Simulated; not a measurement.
Subject: the surface energy of the TiN(100) slab, the mean of its two faces. Reaction: 5 TiN (rock salt) → cell A.

Cell A: a slab of TiN (rock salt, Fm-3m) cut along (100), 10 atoms, square cell of 3.00 Å (9.0 Å²), symmetry P4/mmm, 8.6 Å thick under 16 Å of vacuum, in-plane vectors held at the crystal's; planes from bottom to top: TiN × 5; all atoms within 0.5 Å of the crystal's sites, so no reconstruction; partly filled levels (a metallic host or states in the gap) with PBE; spin state with PBE: no moments, k-point mesh 10×10×1.
```
CELL_PARAMETERS angstrom
      3.00310     0.00000     0.00000
      0.00000     3.00310     0.00000
      0.00000     0.00000    24.49406
ATOMIC_POSITIONS crystal
  Ti 0.00000 0.00000 0.33130
  N  0.50000 0.50000 0.32399
  Ti 0.50000 0.50000 0.41310
  N  0.00000 0.00000 0.41328
  Ti 0.00000 0.00000 0.50000
  N  0.50000 0.50000 0.50000
  Ti 0.50000 0.50000 0.58690
  N  0.00000 0.00000 0.58672
  Ti 0.00000 0.00000 0.66870
  N  0.50000 0.50000 0.67601
```

Reference: TiN (rock salt, Fm-3m), 2 atoms in the cell, a perfect crystal on lattice vectors that match the other cells'; metallic (partly filled levels) with PBE; spin state with PBE: run without spin, k-point mesh 10×10×14 on the run's own vectors.

Plane-wave PAW calculations with the program, its default PAW set, cutoff 420 eV, 500 eV for r2SCAN. The structures are at rest with PBE, within the held lattices; other levels are single points on them. Neutral cells; Fermi-Dirac smearing of at most 0.05 eV in the solids, energies taken to zero width. The lattices are those relaxed with PBE, so at other levels the solids can be strained, which adds to the spread. A dispersion term (D3(BJ), or D4 for r2SCAN) was computed beside these levels and is taken off wherever the name lacks it. Static lattices, no vibrational contributions. The structures are the rest points that the relaxations reached, not proven lowest. Values are for these cell sizes.

### Question
Give the value at the level r2SCAN.

### Answer
1.50 J/m², for 5 TiN (rock salt) → cell A.

### Question
What do the other levels give, and how wide is the spread?

### Answer
```tsv
Level	value (J/m²)	less r2SCAN
PBE	1.23	-0.27
```

The levels span 0.27 J/m², from PBE (1.23) to r2SCAN (1.50).
